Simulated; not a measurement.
Input:
A basis named .json is the Basis Set Exchange file of that set.

Input for the program:
```yaml
crystal:
  periodic: [false, false, false]
  atoms:
    - {symbol: Au, position_ang: [0.13394833, 0.00472468, -1.68256168]}
    - {symbol: Au, position_ang: [1.24655215, 0.00104088, 0.71139564]}
    - {symbol: Au, position_ang: [-1.38050048, -0.00576556, 0.97116604]}
basis:
  gaussian:
    orbitals: def2-QZVPPD.json
hamiltonian:
  xc: hf
total_charge: -1
magnetization: {spin_polarized: true, initial_magnetization: 2}
```

Q: What final total energy does it print?

A: -404.45181 Eh (HF/def2-QZVPPD). The basis has 264 functions.

This state (charge -1, triplet) is run at the relaxed geometry of the species with charge 0 and multiplicity 2.

The determinant is spin-contaminated: <S^2> is 2.12 against 2.00 for a pure state.
